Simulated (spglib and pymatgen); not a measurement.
Space group Pnma (No. 62); a = 6.844 Å, b = 3.950 Å, c = 7.673 Å, α = β = γ = 90.00°

```json
[
 {"atom": "Tm", "site": "4c", "symmetry": ".m.", "x": "0.0328", "y": "0.2500", "z": "0.6879"},
 {"atom": "P", "site": "4c", "symmetry": ".m.", "x": "0.2464", "y": "0.2500", "z": "0.3766"},
 {"atom": "Pd", "site": "4c", "symmetry": ".m.", "x": "0.1483", "y": "0.2500", "z": "0.0614"}
]
```

List the strongest reflections for neutron radiation (λ = 1.5401 Å).

Simulated powder pattern, neutron, λ = 1.5401 Å (kinematic, ideal powder, no thermal factors, coherent scattering alone; the 30 strongest lines at most, above 1 %, up to 2θ = 90°):

```tsv
2θ (°)	d (Å)	I/Imax (%)	hkl
34.65	2.586	40	(210)
35.10	2.554	18	(202)
35.11	2.553	54	(112)
36.63	2.451	100	(211)
37.49	2.396	28	(103)
41.24	2.187	19	(301)
42.04	2.147	53	(013)
44.16	2.049	46	(113)+(203)
45.90	1.975	53	(020)
46.25	1.961	28	(302)
59.07	1.562	15	(222)
60.71	1.524	25	(123)
63.39	1.466	19	(321)
64.01	1.453	14	(412)
65.59	1.422	15	(223)
67.21	1.391	31	(322)
68.05	1.376	44	(314)
74.29	1.275	40	(511)
74.30	1.275	12	(421)
75.55	1.257	14	(106)
77.87	1.225	14	(422)
77.89	1.225	15	(132)
78.80	1.213	30	(231)
78.90	1.212	20	(315)
80.00	1.198	22	(116)+(206)
80.38	1.193	16	(125)
82.27	1.171	19	(033)
83.70	1.154	12	(513)
83.73	1.154	12	(133)
87.44	1.114	19	(504)
```

Structure: Materials Project mp-1207674, relaxed with DFT. By spglib and pymatgen, symprec 0.01 Å.
